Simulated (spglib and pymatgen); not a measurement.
# Sn(Mo3Se4)2 structure problem

Here is the system:

```yaml
crystal:
  lattice:
    - [4.83113, 2.78925, 3.99504]
    - [-4.83113, 2.78925, 3.99504]
    - [0.00000, -5.57850, 3.99504]
  atoms:
    - { symbol: Sn, position: [0.00000, 0.00000, 0.00000] }
    - { symbol: Mo, position: [0.57793, 0.44087, 0.76183] }
    - { symbol: Mo, position: [0.42207, 0.55913, 0.23817] }
    - { symbol: Mo, position: [0.76183, 0.57793, 0.44087] }
    - { symbol: Mo, position: [0.23817, 0.42207, 0.55913] }
    - { symbol: Mo, position: [0.44087, 0.76183, 0.57793] }
    - { symbol: Mo, position: [0.55913, 0.23817, 0.42207] }
    - { symbol: Se, position: [0.75992, 0.75992, 0.75992] }
    - { symbol: Se, position: [0.24008, 0.24008, 0.24008] }
    - { symbol: Se, position: [0.62241, 0.87706, 0.25272] }
    - { symbol: Se, position: [0.37759, 0.12294, 0.74728] }
    - { symbol: Se, position: [0.25272, 0.62241, 0.87706] }
    - { symbol: Se, position: [0.74728, 0.37759, 0.12294] }
    - { symbol: Se, position: [0.87706, 0.25272, 0.62241] }
    - { symbol: Se, position: [0.12294, 0.74728, 0.37759] }
```

Question: Reduce this cell to its standard setting and name the space group.

Answer: Trigonal, point group -3, Pearson symbol hR15; the primitive cell holds 15 atoms. Sites, in one of the equivalent choices of origin:

Space group R-3, hexagonal axes (No. 148); a = 9.6623 Å, b = 9.6623 Å, c = 11.9851 Å, α = 90.00°, β = 90.00°, γ = 120.00°

| atom | site | symmetry | x | y | z |
|---|---|---|---|---|---|
| Sn | 3a | -3. | 0.0000 | 0.0000 | 0.0000 |
| Mo | 18f | 1 | 0.0156 | 0.1683 | 0.4065 |
| Se | 6c | 3. | 0.0000 | 0.0000 | 0.2401 |
| Se | 18f | 1 | 0.0020 | 0.3737 | 0.2507 |

The structure is the DFT-relaxed one (GGA, GGA+U or r2SCAN) of Materials Project entry mp-1104129. (spglib and pymatgen; tolerance 0.01 Å.)
